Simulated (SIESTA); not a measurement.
Worked example: self-consistent single point of NaF (I4mm, 2 atoms in the cell) in SIESTA.

Computed with GGA PBE, numerical atomic orbitals DZP, PseudoDojo PBE standard norm-conserving potentials (rewritten from UPF to PSML) run with SIESTA.

The change in words: 1 x 1 x 1 supercell, one F atom moved by 0.02 angstrom along z. Reference geometry:
```xyz
2
Lattice="0.0000 2.3219 2.3219 2.3219 0.0000 2.3219 2.3219 2.3219 0.0000" Properties=species:S:1:pos:R:3 pbc="T T T"
Na     0.0000     0.0000     0.0000
F      2.3219     2.3219     2.3219
```

Reference input (self-consistent single point, DFT, GGA PBE, numerical atomic orbitals DZP, PseudoDojo PBE standard norm-conserving potentials (rewritten from UPF to PSML)): XC.functional = GGA; XC.authors = PBE; potentials = PseudoDojo PBE standard; PAO.BasisSize = DZP; PAO.EnergyShift = 0.005 Ry; MeshCutoff = 350 Ry; kgrid.MonkhorstPack = 7 7 7; OccupationFunction = FD; ElectronicTemperature = 10 meV; MaxSCFIterations = 150; SCF.Mixer.Method = Pulay; SCF.Mixer.Weight = 0.1. This run's input differs from it in these lines:

```diff
@@ -19,3 +19,3 @@
      0.000000000    0.000000000    0.000000000  1
-     0.500000000    0.500000000    0.500000000  2
+     0.504307000    0.504307000    0.495693000  2
 %endblock AtomicCoordinatesAndAtomicSpecies
```

Output (repeated stretches shortened):

```
        iscf     Eharris(eV)        E_KS(eV)     FreeEng(eV)     dDmax    Ef(eV) dHmax(eV)
   scf:    1    -1915.258647    -1916.621143    -1916.621143  0.516754-11.401825  6.562724
   scf:    2    -1917.225987    -1916.936575    -1916.936575  0.069713 -7.145253  4.960657
   scf:    3    -1917.475772    -1917.361227    -1917.361227  0.226503 -7.756546  0.829639
   scf:    4    -1917.045002    -1917.255331    -1917.255331  0.161778 -8.144583  2.566613
   scf:    5    -1917.412667    -1917.343327    -1917.343327  0.056011 -8.171919  1.262218
   scf:    6    -1917.377567    -1917.370836    -1917.370836  0.061395 -8.191367  0.119586
   scf:    7    -1917.371070    -1917.370958    -1917.370958  0.001610 -8.175003  0.091757
   scf:    8    -1917.371156    -1917.371111    -1917.371111  0.004595 -8.157939  0.006557
mix: Pulay -- inversion failed, > SVD [rank/size] 3 / 7
   scf:    9    -1917.371112    -1917.371112    -1917.371112  0.000285 -8.159211  0.000205
   scf:   10    -1917.371112    -1917.371112    -1917.371112  0.000059 -8.159254  0.000137
SCF Convergence by DM+H criterion
max |DM_out - DM_in|         :     0.0000585834
max |H_out - H_in|      (eV) :     0.0001372761
SCF cycle converged after 10 iterations

Using DM_out to compute the final energy and forces

siesta: E_KS(eV) =            -1917.3711

siesta: E_KS - E_eggbox =     -1917.3711

siesta: Atomic forces (eV/Ang):
     1   -0.000000   -0.000000    0.052885
     2    0.000001    0.000001   -0.054069
   Tot    0.000001    0.000001   -0.001184
   Max    0.054069
   Res    0.030877    sqrt( Sum f_i^2 / 3N )
   Max    0.054069    constrained

Stress tensor Voigt[x,y,z,yz,xz,xy] (kbar):       -5.46       -5.46       -6.53       -0.36       -0.36       -0.36
(Free)E + p*V (eV/cell)    -1917.2803
Target enthalpy (eV/cell)    -1917.3711

siesta: Program's energy decomposition (eV):
siesta: FreeEng =     -1917.371112

   [... lines left out ...]
siesta:    -0.003407   -0.000227   -0.000227
siesta:    -0.000227   -0.003407   -0.000227
siesta:    -0.000227   -0.000227   -0.004073

siesta: Cell volume =         25.037201 Ang**3

siesta: Pressure (static):
siesta:                Solid            Molecule  Units
siesta:           0.00003953          0.00005768  Ry/Bohr**3
siesta:           0.00362903          0.00529636  eV/Ang**3
siesta:           5.81434975          8.48570130  kBar
```

The run converged in 10 iterations. Against the reference run the free energy hardly moves (within 1 meV/atom), the pressure hardly changes (0.57 to 0.58 GPa), the largest force goes from 0.000 to 0.054 eV/Å and the gap on the mesh stays at 6.159 eV.

The starting cell has typed, rounded lattice constants, without a prior relaxation at this level. Its lattice was rescaled by up to half a per cent. For this run, on top of that: 1 x 1 x 1 supercell, one F atom moved by 0.02 angstrom along z. Values carry the incompleteness of an atom-centred basis.
